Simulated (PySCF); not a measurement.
Gas-phase reaction: 5 HSiNH₂ + 4 SiH₄ ⇌ 2 NH₂ + 3 trisilylamine

Method: PySCF energies plus ideal-gas RRHO corrections (1 bar). † marks an energy on the PBE0/def2-TZVP geometry and frequencies; other levels use their own. 6-31G* has spherical d functions here. Open shells (unrestricted): NH₂ (multiplicity 2); the rest are closed-shell singlets. B3LYP is the form with VWN-RPA correlation. HSiNH₂: computed as isolated molecules; such fragments, hydroxides, amides, oligomers or adducts are transient or little studied in the gas. The harmonic model lacks anharmonicity and excited electronic states, which grow with temperature; levels with a mode under 35 cm⁻¹ are left out. Internal rotation in HSiNH₂, trisilylamine is treated as a harmonic vibration of one conformer, which makes the entropy rough.

```csv
level,"ΔE electronic, kJ","ΔH°(298 K), kJ","ΔS°(298 K), J/K","ΔG°(600 K), kJ"
B3LYP/def2-TZVP†,-424,-449,-557,-120
HF/6-31G*,-645,-667,-583,-322
M06-2X/def2-TZVP†,-531,-556,-557,-227
PBE/def2-TZVP†,-404,-429,-557,-100
r2SCAN/def2-TZVP†,-590,-615,-557,-286
ωB97M-V/def2-TZVP†,-493,-517,-557,-189
ωB97X-V/def2-TZVP†,-572,-597,-557,-268
```
ΔH° is lowest at HF/6-31G* and highest at PBE/def2-TZVP†. No reference value is set beside these.
